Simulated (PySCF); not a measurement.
Gas-phase reaction: 2 SeO2 + 5 C ⇌ CSe2 + 4 CO

Energies from PySCF, thermal terms from the rigid-rotor harmonic-oscillator model, ideal gas at 1 bar. † marks an energy on the PBE0/def2-TZVP geometry and frequencies; other levels use their own. CCSD(T) freezes the core. 6-31G* has spherical d functions here. Open shells (unrestricted): C (multiplicity 3, electronic degeneracy 9); the rest are closed-shell singlets. Spin-orbit splitting is ignored; it lowers the true energy and changes the entropy of C. B3LYP is the form with VWN-RPA correlation. Se: all electrons, no relativistic terms. CCSD(T) isn't extrapolated to the basis-set limit; its ΔH°(298 K) is -3652.6 kJ in def2-SVP and -3501.7 kJ in def2-TZVPP. The harmonic model lacks anharmonicity and excited electronic states, which grow with temperature; levels with a mode under 35 cm⁻¹ are left out. Warning, large T1 diagnostic: SeO2 (CCSD(T)/def2-SVP†).

ΔH° and ΔS° at 298 K: B3LYP/6-31G* -3599 kJ, -263 J/K; BLYP/def2-TZVP† -3530 kJ, -262 J/K; CCSD(T)/def2-SVP† -3653 kJ, -262 J/K; PBE0/def2-QZVP† -3564 kJ, -262 J/K.

**Question.** With the heat capacities included, give log10 K (1 bar) at 800, 1000, 1200, 1400, 1800 K from B3LYP/6-31G*, BLYP/def2-TZVP†, CCSD(T)/def2-SVP†, PBE0/def2-QZVP†.

**Answer.** 
```tsv
T (K)	B3LYP/6-31G*	BLYP/def2-TZVP†	CCSD(T)/def2-SVP†	PBE0/def2-QZVP†
800	220.7	216.2	224.3	218.5
1000	173.5	169.9	176.4	171.7
1200	142.0	139.0	144.4	140.5
1400	119.4	116.9	121.5	118.2
1800	89.3	87.4	91.0	88.4
```
